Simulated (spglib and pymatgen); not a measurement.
# CdPt: one structure

```
CELL_PARAMETERS angstrom
      2.98546     0.00000     0.00000
      0.00000     2.98546     0.00000
      0.00000     0.00000     3.84605
ATOMIC_POSITIONS crystal
  Cd 0.00000 0.00000 0.00000
  Pt 0.50000 0.50000 0.50000
```

### Question
Write the same structure as an XYZ file.

### Answer

```xyz
2
Lattice="2.9855 0.0000 0.0000 0.0000 2.9855 0.0000 0.0000 0.0000 3.8460" Properties=species:S:1:pos:R:3 pbc="T T T"
Cd     0.0000     0.0000     0.0000
Pt     1.4927     1.4927     1.9230
```

The structure is the DFT-relaxed one (GGA, GGA+U or r2SCAN) of Materials Project entry mp-1194. (spglib and pymatgen; tolerance 0.01 Å.)
